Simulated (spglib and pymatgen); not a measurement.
## Tb2CdCu2 in P4/mbm

```cif
data_Cd2Cu4Tb4
_chemical_formula_sum 'Tb4 Cd2 Cu4'
_space_group_name_H-M_alt 'P4/mbm'
_space_group_IT_number 127
_space_group_name_Hall '-P 4 2ab'
_cell_length_a 7.46855
_cell_length_b 7.46855
_cell_length_c 3.74887
_cell_angle_alpha 90.000
_cell_angle_beta 90.000
_cell_angle_gamma 90.000
loop_
_atom_site_label
_atom_site_type_symbol
_atom_site_symmetry_multiplicity
_atom_site_Wyckoff_symbol
_atom_site_fract_x
_atom_site_fract_y
_atom_site_fract_z
_atom_site_occupancy
Tb1 Tb 4 h 0.17515 0.32485 0.50000 1
Cd1 Cd 2 a 0.00000 0.00000 0.00000 1
Cu1 Cu 4 g 0.38010 0.11990 0.00000 1
```

**Question.** Decompose the zone-centre vibrations into irreducible representations and say which are IR or Raman active.

**Answer.** Point group 4/mmm, 10 atoms in the primitive cell, 30 modes. Γ = 2A1g + 2A2g + 2B1g + 2B2g + 2Eg + A1u + 3A2u + 2B1u + 6Eu. Acoustic: A2u + Eu. IR active: 2A2u + 5Eu. Raman active: 2A1g + 2B1g + 2B2g + 2Eg. Silent: 2A2g + A1u + 2B1u. (Labels as in phonopy's character tables, standard setting.)

**Question.** State what symmetry allows for the dielectric, piezoelectric and elastic tensors.

**Answer.** 
```
Property                                                                                Value
------------------------  -------------------------------------------------------------------
Point group                                                                             4/mmm
Centre of inversion                                                                       yes
Chiral (Sohncke) group                                                                     no
Spontaneous polarisation                                                            forbidden
Dielectric tensor                                       2 independent; non-zero ε11, ε22, ε33
Piezoelectric tensor                                                                 all zero
Elastic tensor            6 independent; non-zero C11, C12, C13, C22, C23, C33, C44, C55, C66
```

(Cartesian frame: a along x, b in the xy plane; Voigt indices.)

Coordinates from mp-1208521 of the Materials Project (computed, not measured). Analysis: spglib and pymatgen, 0.01 Å.
